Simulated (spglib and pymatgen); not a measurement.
## Nd2BiO2: one structure

The cell below is in an arbitrary setting: basis, origin, orientation and order of atoms are not standard.

```cif
data_BiNd2O2
_chemical_formula_sum 'Bi1 Nd2 O2'
_space_group_name_H-M_alt 'P 1'
_space_group_IT_number 1
_cell_length_a 7.53294
_cell_length_b 5.66788
_cell_length_c 4.00780
_cell_angle_alpha 45.000
_cell_angle_beta 105.428
_cell_angle_gamma 90.000
loop_
_space_group_symop_operation_xyz
  'x, y, z'
loop_
_atom_site_label
_atom_site_type_symbol
_atom_site_fract_x
_atom_site_fract_y
_atom_site_fract_z
_atom_site_occupancy
Bi1 Bi 0.45150 0.09184 0.13827 1
Nd1 Nd 0.78224 0.42647 0.46901 1
Nd2 Nd 0.12076 0.75721 0.80753 1
O1 O 0.95150 0.34184 0.13827 1
O2 O 0.95150 0.84184 0.13827 1
```

**Question.** Reduce this cell to its standard setting and name the space group.

**Answer.** Tetragonal, point group 4/mmm, Pearson symbol tI10; the primitive cell holds 5 atoms. Sites, in one of the equivalent choices of origin:

Space group I4/mmm (No. 139); a = b = 4.008 Å, c = 13.959 Å, α = β = γ = 90.00°

```
atom  site  symmetry       x       y       z
----  ----  --------  ------  ------  ------
Nd      4e       4mm  0.0000  0.0000  0.3346
Bi      2a     4/mmm  0.0000  0.0000  0.0000
O       4d      -4m2  0.0000  0.5000  0.2500
```

Coordinates from mp-973451 of the Materials Project (computed, not measured). (spglib and pymatgen; tolerance 0.01 Å.)
